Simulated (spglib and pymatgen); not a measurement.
NaTmGeO$_{4}$ in Pnma

Space group Pnma (No. 62); a = 11.3927 Å, b = 6.4275 Å, c = 5.3014 Å, α = 90.00°, β = 90.00°, γ = 90.00°

| atom | site | symmetry | x | y | z |
|---|---|---|---|---|---|
| Na | 4b | -1 | 0.0000 | 0.0000 | 0.5000 |
| Tm | 4c | .m. | 0.2769 | 0.2500 | 0.4938 |
| Ge | 4c | .m. | 0.0986 | 0.2500 | 0.0513 |
| O | 4c | .m. | 0.4538 | 0.2500 | 0.3313 |
| O | 8d | 1 | 0.1764 | 0.0407 | 0.2074 |
| O | 4c | .m. | 0.1124 | 0.2500 | 0.7234 |

All Tm atoms are moved by 0.15 Å along [010], the rest is kept.

Task: What space group results, and how do the sites split?

Result: Orthorhombic, point group mm2 (order 4, from 8), Pearson symbol oP28. (No energy is implied.) Sites in one of the equivalent settings:

Space group Pna2₁ (No. 33); a = 11.393 Å, b = 5.301 Å, c = 6.428 Å, α = β = γ = 90.00°

```csv
atom,site,symmetry,x,y,z
Na,4a,1,0.0000,0.5000,0.0000
Tm,4a,1,0.2769,0.4938,0.2267
Ge,4a,1,0.0986,0.0513,0.2500
O,4a,1,0.4538,0.3313,0.2500
O,4a,1,0.1764,0.2074,0.4592
O,4a,1,0.1764,0.2074,0.0408
O,4a,1,0.1124,0.7234,0.2500
```

The structure is the DFT-relaxed one (GGA, GGA+U or r2SCAN) of Materials Project entry mp-18629. Analysis: spglib and pymatgen, 0.01 Å.
